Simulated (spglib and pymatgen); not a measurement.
Total pair distribution g(r) of the ideal crystal, all pairs weighted alike, broadened by a Gaussian of σ = 0.08 Å:

```
r (Å) | g(r)
      1.7 |  0.00
      1.8 | # 0.09
      1.9 | ####### 0.84
      2.0 | ###################### 2.68
      2.1 | ############################## 3.68
      2.2 | ################# 2.14
      2.3 | ##### 0.61
      2.4 | # 0.08
      2.5 |  0.01
      2.6 | # 0.07
      2.7 | #### 0.49
      2.8 | ######### 1.11
      2.9 | ########## 1.23
      3.0 | ######### 1.12
      3.1 | ############ 1.43
      3.2 | ####### 0.90
      3.3 | ####### 0.85
      3.4 | ########### 1.40
      3.5 | ############### 1.81
      3.6 | ############### 1.80
      3.7 | ########### 1.40
      3.8 | ########### 1.30
      3.9 | ########## 1.20
      4.0 | ###### 0.72
      4.1 | #### 0.49
      4.2 | ### 0.36
      4.3 | # 0.18
      4.4 | # 0.16
      4.5 | #### 0.46
      4.6 | ###### 0.77
      4.7 | ######### 1.05
      4.8 | ########## 1.22
      4.9 | ########## 1.21
      5.0 | ############# 1.63
      5.1 | ########## 1.18
      5.2 | ####### 0.90
      5.3 | ############# 1.63
      5.4 | ################ 1.90
      5.5 | ############ 1.46
      5.6 | ######### 1.08
      5.7 | ###### 0.70
      5.8 | ### 0.33
      5.9 | ## 0.24
      6.0 | ### 0.37
```

**Question.** Pick the candidate that matches the pair distribution.
(A) LiFeSbO4, Imma (No. 74), a = 6.0931 Å, b = 6.2342 Å, c = 8.9805 Å, α = β = γ = 90.00°
(B) Y2FeSbO7, Imma (No. 74), a = 7.2906 Å, b = 7.3591 Å, c = 10.3153 Å, α = β = γ = 90.00°
(C) LiSb(MoO4)2, C2/c (No. 15), a = 22.1007 Å, b = 5.0219 Å, c = 5.6339 Å, α = γ = 90.00°, β = 100.38°

**Answer.** A, LiFeSbO4, Imma (No. 74), a = 6.0931 Å, b = 6.2342 Å, c = 8.9805 Å, α = β = γ = 90.00°

Other candidates: Y2FeSbO7, DFT-relaxed, Materials Project mp-1216121; LiSb(MoO4)2, DFT-relaxed, Materials Project mp-836278.

Coordinates from mp-774920 of the Materials Project (computed, not measured). (spglib and pymatgen; tolerance 0.01 Å.)
